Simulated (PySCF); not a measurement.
Gas-phase reaction: GeO + Cl₂ + 2 ClF ⇌ GeCl₄ + F₂O

Computed with PySCF and rigid-rotor harmonic-oscillator thermochemistry at 1 bar. † marks an energy on the PBE0/def2-TZVP geometry and frequencies; other levels use their own. MP2 and CCSD(T) freeze the core. 6-31G* has spherical d functions here. All species are closed-shell singlets. Ge: all electrons, no relativistic terms. MP2 isn't extrapolated to the basis-set limit; its ΔH°(298 K) is -386.8 kJ in def2-SVP and -363.2 kJ in def2-TZVPP. CCSD(T) isn't extrapolated to the basis-set limit; its ΔH°(298 K) is -381.1 kJ in def2-SVP and -362.4 kJ in def2-TZVPP. The harmonic model lacks anharmonicity and excited electronic states, which grow with temperature; levels with a mode under 35 cm⁻¹ are left out. Warning, large T1 diagnostic: GeO (CCSD(T)/def2-TZVPP†).

ΔH° and ΔS° at 298 K: CCSD(T)/def2-TZVPP† -362 kJ, -287 J/K; HF/6-31G* -389 kJ, -292 J/K; HF/def2-TZVP† -373 kJ, -287 J/K; MP2/def2-SVP† -387 kJ, -287 J/K; MP2/def2-TZVPP† -363 kJ, -287 J/K; PBE/def2-SVP -411 kJ, -285 J/K.

Question: With the heat capacities included, give log10 K (1 bar) at 500, 600, 1000, 2000, 2500 K from CCSD(T)/def2-TZVPP†, HF/6-31G*, HF/def2-TZVP†, MP2/def2-SVP†, MP2/def2-TZVPP†, PBE/def2-SVP.

Answer: 
| T (K) | CCSD(T)/def2-TZVPP† | HF/6-31G* | HF/def2-TZVP† | MP2/def2-SVP† | MP2/def2-TZVPP† | PBE/def2-SVP |
|---|---|---|---|---|---|---|
| 500 | 22.9 | 25.4 | 24.0 | 25.5 | 23.0 | 28.1 |
| 600 | 16.7 | 18.7 | 17.6 | 18.8 | 16.8 | 21.0 |
| 1000 | 4.3 | 5.4 | 4.8 | 5.6 | 4.3 | 6.9 |
| 2000 | -4.7 | -4.3 | -4.5 | -4.1 | -4.7 | -3.3 |
| 2500 | -6.5 | -6.2 | -6.3 | -6.0 | -6.5 | -5.3 |
